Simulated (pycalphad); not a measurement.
All values are pycalphad results on the COST 507 light-alloy database (1999) (1 atm), not direct measurements. These are 1990s assessments: newer ones move some temperatures and phases. The system is extrapolated from its subsystems; higher-order compounds may be missing. Diffusion is slow at the low end, where real alloys seldom reach equilibrium.

### Question
How does the equilibrium phase assembly of Mg-0.82Zn-5.55Cu-17.46Al (at.%) change on cooling from 1050 K to 370 K?

### Answer
| T (K) | phases above | phases below |
|---|---|---|
| 778.3 | LIQUID | HCP_A3 + LIQUID |
| 760.7 | HCP_A3 + LIQUID | HCP_A3 + LAVES_C36 + LIQUID |
| 721.4 | HCP_A3 + LAVES_C36 + LIQUID | HCP_A3 + LAVES_C36 + LIQUID + QPHASE |
| 709.6 | HCP_A3 + LAVES_C36 + LIQUID + QPHASE | HCP_A3 + LAVES_C14 + LIQUID + QPHASE |
| 679.7 | HCP_A3 + LAVES_C14 + LIQUID + QPHASE | HCP_A3 + LAVES_C14 + QPHASE |
| 662.9 | HCP_A3 + LAVES_C14 + QPHASE | HCP_A3 + QPHASE |
| 634.3 | HCP_A3 + QPHASE | HCP_A3 + QPHASE + TAU |
| 632.9 | HCP_A3 + QPHASE + TAU | ALMG_GAMMA + HCP_A3 + QPHASE |
| 631.5 | ALMG_GAMMA + HCP_A3 + QPHASE | HCP_A3 + QPHASE |
| 630.3 | HCP_A3 + QPHASE | HCP_A3 + QPHASE + TAU |
| 555 ± 5 | HCP_A3 + QPHASE + TAU | ALMG_GAMMA + HCP_A3 + QPHASE |
| 549 ± 1 | ALMG_GAMMA + HCP_A3 + QPHASE | HCP_A3 + QPHASE + TAU |
| 503.2 | HCP_A3 + QPHASE + TAU | HCP_A3 + PHI + QPHASE + TAU |
Changes were sought between steps of 20 K, so a narrower field can be missed.

Database names, with the compositions (at.%) that they take in these runs: LAVES_C36: Al 35 Mg 33 Cu 29-31 Zn 1; QPHASE: Al 44 Mg 37 Cu 19; LAVES_C14: Al 35 Mg 33 Cu 23-25 Zn 6-8; TAU: Al 45-47 Mg 40-42 Cu 9-13 Zn 0-4; ALMG_GAMMA: Mg 59 Al 36 Zn 5; PHI: Mg 55 Zn 20-25 Al 21-25. HCP_A3 is hcp.
